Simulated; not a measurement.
Quick settings and what they miss: MgSc (P1, 2 atoms in the cell)

Self-consistent single point.

```
MgSc
1.0
    3.59645     0.00000     0.00000
    0.00000     3.59645     0.00000
    0.00000     0.00000     3.59645
Mg Sc
1 1
Direct
  0.99290   0.98596   0.99790
  0.50710   0.51404   0.50210
```

Level of theory: PBEsol, harder PAW files (source: dft) made with PBE (plane waves).

Base settings: basis.ecutwfc = 45.6 Ry; kpoints.mp_grid.grid = 12 12 12; hamiltonian.xc = pbesol; hamiltonian.pseudopotentials = {kind: paw, source: dft}; scf.occupations.method = fermi_dirac; scf.occupations.width = 0.01 Ry.

Tight run (finer mesh or higher cutoff; not a proven limit): basis.ecutwfc: 45.6 Ry → 63.9 Ry; kpoints.mp_grid.grid: 12 12 12 → 17 17 17; scf.convergence.dr2_threshold: default (1e-07 eV) → 1e-09 eV. It gave Fermi level (on the code's own zero) 7.44 eV; pressure -1.10 GPa; largest force (vector length) 0.430 eV/Å.

Quick runs, as changes from the base:
- A: the base itself
- B: basis.ecutwfc: 45.6 Ry → 22.8 Ry; kpoints.mp_grid.grid: 12 12 12 → 8 8 8; hamiltonian.xc: pbesol → lda; scf.convergence.dr2_threshold: default (1e-07 eV) → 0.001 eV [LDA (PW92)]
- C: basis.ecutwfc: 45.6 Ry → 22.8 Ry; kpoints.mp_grid.grid: 12 12 12 → 2 2 2; kpoints.mp_grid.shift: default → 0.5 0.5 0.5; scf.convergence.dr2_threshold: default (1e-07 eV) → 0.0001 eV
- D: kpoints.mp_grid.grid: 12 12 12 → 4 4 4; kpoints.mp_grid.shift: default → 0.5 0.5 0.5; scf.convergence.dr2_threshold: default (1e-07 eV) → 0.0001 eV
- E: basis.ecutwfc: 45.6 Ry → 36.4 Ry; kpoints.mp_grid.grid: 12 12 12 → 6 6 6
- F: basis.ecutwfc: 45.6 Ry → 27.2 Ry; kpoints.mp_grid.grid: 12 12 12 → 6 6 6; scf.occupations.width: 0.01 Ry → 0.0147 Ry; kpoints.mp_grid.shift: default → 0.5 0.5 0.5

Energies are extrapolated to zero smearing width, which holds to low order in the width alone.

Dashes: energy of B, another energy zero.

† marks runs with another functional, U, potentials or spin treatment: their distance from the tight run is not a convergence error alone.

The count of work is k-points × plane waves × bands × iterations; it is no time. 

Pressures in the table are the program's without its Pulay estimate, at a fixed set of plane waves; the tight run's value above holds the estimate.

The starting cell comes from a database of computed structures (which also holds hypothetical and non-ambient phases and stackings), without a prior relaxation at this level. Its atoms were displaced at random from the sites of space group no. 221.

```tsv
run	energy less tight (meV/atom)	pressure less tight (GPa)	largest miss in a force vector (eV/Å)	count of work / tight
A	0.2	0.00	0.000	0.17
B†	–	-109.94	0.009	0.015
C	3287.8	-103.54	0.058	0.00023
D	-42.3	-0.03	0.011	0.0044
E	6.7	-0.85	0.002	0.015
F	531.9	-25.41	0.013	0.0099
```

Among the runs at the tight run's level, the energy misses run from 0.2 to 3287.8 meV/atom.

Keys are those of the program.
